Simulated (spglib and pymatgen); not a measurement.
Sc$_{3}$FeC$_{4}$ in Immm

```cif
data_C8Fe2Sc6
_chemical_formula_sum 'Sc6 Fe2 C8'
_space_group_name_H-M_alt 'Immm'
_space_group_IT_number 71
_space_group_name_Hall '-I 2 2'
_cell_length_a 3.44298
_cell_length_b 4.38601
_cell_length_c 11.91213
_cell_angle_alpha 90.000
_cell_angle_beta 90.000
_cell_angle_gamma 90.000
loop_
_atom_site_label
_atom_site_type_symbol
_atom_site_symmetry_multiplicity
_atom_site_Wyckoff_symbol
_atom_site_fract_x
_atom_site_fract_y
_atom_site_fract_z
_atom_site_occupancy
Sc1 Sc 2 d 0.00000 0.50000 0.00000 1
Sc2 Sc 4 i 0.00000 0.00000 0.18852 1
Fe1 Fe 2 b 0.50000 0.00000 0.00000 1
C1 C 8 l 0.00000 0.16682 0.37635 1
```

Problem. Do the factor-group analysis of the Γ-point phonons.

Solution. Point group mmm, 8 atoms in the primitive cell, 24 modes. Γ = 3Ag + B1g + 2B2g + 3B3g + Au + 5B1u + 5B2u + 4B3u. Acoustic: B1u + B2u + B3u. IR active: 4B1u + 4B2u + 3B3u. Raman active: 3Ag + B1g + 2B2g + 3B3g. Silent: Au. (Labels as in phonopy's character tables, standard setting.)

Problem. Which tensor components does the point group allow?

Solution. 
```
Property                                                                                Value
------------------------  -------------------------------------------------------------------
Point group                                                                               mmm
Centre of inversion                                                                       yes
Chiral (Sohncke) group                                                                     no
Spontaneous polarisation                                                            forbidden
Dielectric tensor                                       3 independent; non-zero ε11, ε22, ε33
Piezoelectric tensor                                                                 all zero
Elastic tensor            9 independent; non-zero C11, C12, C13, C22, C23, C33, C44, C55, C66
```

(Cartesian frame: a along x, b in the xy plane; Voigt indices.)

Coordinates from mp-3155 of the Materials Project (computed, not measured). Analysis: spglib and pymatgen, 0.01 Å.
